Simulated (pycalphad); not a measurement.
CALPHAD calculation (pycalphad, COST 507 light-alloy database (1999)), 1 atm. These are 1990s assessments: newer ones move some temperatures and phases. Phase fractions are per mole of atoms.

Task: Give the equilibrium state of Mg-9.503Cu-2.612Zn (wt.%) at 402 °C.

Result: hcp, fraction 0.883, with 0.05 Cu, 1.2 Zn wt.%; CUMG2, fraction 0.096, with 56.7 Cu, no Zn wt.%; LAVES_C15, fraction 0.021, with 42.5 Cu, 41.4 Zn wt.%.

Task: Give the equilibrium state of Mg-9.503Cu-2.612Zn (wt.%) at 502 °C.

Result: 
```
T = 775.00 K, P = 101325 Pa, N = 1 mol of atoms
G = -33928 J/mol, H = 14540 J/mol, S = 62.54 J/(mol K)  (SER reference)
chemical potentials (J/mol): Mg -32297, Cu -62230, Zn -75571
phase             fraction      x(Mg)      x(Cu)      x(Zn)
HCP_A3              0.6954     0.9978   0.000388     0.0018
LIQUID              0.3046     0.8416     0.1281     0.0303
```

Database names, with the compositions (at.%) that they take in these runs: CUMG2: Mg 67 Cu 33; LAVES_C15: Zn 32-36 Mg 33 Cu 30-34. HCP_A3 is hcp. An entry "none" or "no" means that the model of the phase leaves that element out.
